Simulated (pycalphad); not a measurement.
Computed with pycalphad from the COST 507 light-alloy database (1999), at 1 atm. The data set is of 1999 and partly superseded. Diffusion is slow at the low end, where real alloys seldom reach equilibrium.

Molar enthalpy of Al-3.27Mg-20.82Li (at.%) in equilibrium (SER reference):

```json
[
 {"T (K)": "1100", "H (kJ/mol)": "27.12", "phases": "LIQUID"},
 {"T (K)": "1060", "H (kJ/mol)": "25.87", "phases": "LIQUID"},
 {"T (K)": "1020", "H (kJ/mol)": "24.62", "phases": "LIQUID"},
 {"T (K)": "980", "H (kJ/mol)": "23.38", "phases": "LIQUID"},
 {"T (K)": "940", "H (kJ/mol)": "22.13", "phases": "LIQUID"},
 {"T (K)": "900", "H (kJ/mol)": "20.88", "phases": "LIQUID"},
 {"T (K)": "880", "H (kJ/mol)": "20.27", "phases": "LIQUID"},
 {"T (K)": "860", "H (kJ/mol)": "18.13", "phases": "LIQUID + FCC_A1"},
 {"T (K)": "820", "H (kJ/mol)": "9.41", "phases": "FCC_A1 + ALLI + LIQUID"},
 {"T (K)": "780", "H (kJ/mol)": "6.73", "phases": "FCC_A1 + ALLI"},
 {"T (K)": "760", "H (kJ/mol)": "5.98", "phases": "FCC_A1 + ALLI"},
 {"T (K)": "740", "H (kJ/mol)": "5.23", "phases": "FCC_A1 + ALLI"},
 {"T (K)": "700", "H (kJ/mol)": "3.80", "phases": "FCC_A1 + ALLI"},
 {"T (K)": "660", "H (kJ/mol)": "2.42", "phases": "FCC_A1 + ALLI"},
 {"T (K)": "620", "H (kJ/mol)": "1.08", "phases": "FCC_A1 + ALLI"},
 {"T (K)": "580", "H (kJ/mol)": "-0.22", "phases": "FCC_A1 + ALLI"},
 {"T (K)": "540", "H (kJ/mol)": "-1.48", "phases": "FCC_A1 + ALLI"},
 {"T (K)": "500", "H (kJ/mol)": "-2.78", "phases": "FCC_A1 + ALLI + ALMG_BETA"},
 {"T (K)": "460", "H (kJ/mol)": "-4.06", "phases": "FCC_A1 + ALLI + ALMG_BETA"},
 {"T (K)": "420", "H (kJ/mol)": "-5.27", "phases": "FCC_A1 + ALLI + ALMG_BETA"},
 {"T (K)": "380", "H (kJ/mol)": "-6.42", "phases": "FCC_A1 + ALLI + ALMG_BETA"}
]
```

Cooling from 880 K to 780 K, across the freezing range, releases 13.5 kJ/mol, or 596 J/g. The slope is 31 J/(mol K) in the liquid and 38 J/(mol K) just below the solidus, where it includes any heat of precipitation. Liquidus 871 K, solidus 797 K. Changes were sought between steps of 20 K, so a narrower field can be missed.

Database names, with the compositions (at.%) that they take in these runs: ALLI: Al 52-54 Li 46-48; ALMG_BETA: Al 61 Mg 39. FCC_A1 is fcc.
